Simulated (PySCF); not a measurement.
Gas-phase reaction: 2 AgH = Ag₂ + 2 H

Method: PySCF energies (xtb for GFN2) plus ideal-gas RRHO corrections (1 bar). † marks an energy on the PBE0/def2-TZVP geometry and frequencies; other levels use their own. MP2 and CCSD(T) freeze the core. Open shells (unrestricted): H (multiplicity 2); the rest are closed-shell singlets. GFN2 has no spin-polarisation term. Ag: scalar-relativistic def2 core potential, no spin-orbit coupling. MP2 isn't extrapolated to the basis-set limit; its ΔH°(298 K) is 227.1 kJ in def2-SVP and 255.2 kJ in def2-TZVPP. CCSD(T) isn't extrapolated to the basis-set limit; its ΔH°(298 K) is 262.7 kJ in def2-SVP and 296.0 kJ in def2-TZVPP. The harmonic model lacks anharmonicity and excited electronic states, which grow with temperature; levels with a mode under 35 cm⁻¹ are left out. Warning, large T1 diagnostic: AgH (CCSD(T)/def2-SVP†).

ΔH° and ΔS° at 298 K: CCSD(T)/def2-SVP† 263 kJ, 78 J/K; GFN2-xTB 526 kJ, 80 J/K; MP2/def2-SVP† 227 kJ, 78 J/K.

Problem. With the heat capacities included, give log10 K (1 bar) at 500, 600, 800, 1200, 1800 K from CCSD(T)/def2-SVP†, GFN2-xTB, MP2/def2-SVP†.

Solution. 
```
T (K)  CCSD(T)/def2-SVP†  GFN2-xTB  MP2/def2-SVP†
-----  -----------------  --------  -------------
500                -23.2     -50.7          -19.5
600                -18.6     -41.4          -15.5
800                -12.7     -29.9          -10.4
1200                -6.8     -18.2           -5.2
1800                -2.7     -10.4           -1.7
```
